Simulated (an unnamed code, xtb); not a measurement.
One start relaxed at several levels (xtb for GFN2-xTB, else the unnamed code in def2-TZVP with def2 ECPs; the unnamed code runs restricted): [In(Me)2(NH3)]+ (intended: bonds 6 C–H, 2 C–In, 3 H–N, 1 In–N), all coordinates scaled by 0.88.

```xyz
13

In    -0.4737     0.2042     0.2146
C     -1.4228     0.6596    -1.4727
H     -0.8230     1.1801    -2.0109
H     -2.2105     1.1594    -1.2490
H     -1.6509    -0.1629    -1.9094
C      0.0016    -0.0418     2.1285
H      0.7535    -0.6302     2.1707
H     -0.7558    -0.4153     2.5810
H      0.2167     0.8201     2.4873
N      1.3754    -0.5983    -0.6386
H      1.3314    -1.4856    -0.7635
H      2.0803    -0.4513    -0.1033
H      1.5779    -0.2382    -1.4348
```
Charge +1, spin multiplicity 1.

Bonds are judged by distance (1.2 times the sum of covalent radii, 1.32 for bridging hydrogen, 1.5 where pieces are held stiffly; atoms across a flat four-ring of two O, N, S or halogen bridges, and doubly bridged s-block atoms, are not joined).

```tsv
level	first stationary point	lowering from it (kcal/mol)	final structure	point group	C–In bonds (Å)	In–N bonds (Å)	C–H bonds (Å)	lowest mode (cm⁻¹)	rough cost (core-s, shared machine)
GFN2-xTB	minimum	0.0	same bonds	C1	2.259	2.490	1.088 to 1.089	22	-
PBE0-D3(BJ)	very flat minimum (lowest mode 5 cm⁻¹; its symmetry is not resolved)	0.0	same bonds	C1	2.105	2.376	1.089 to 1.091	5	800
```
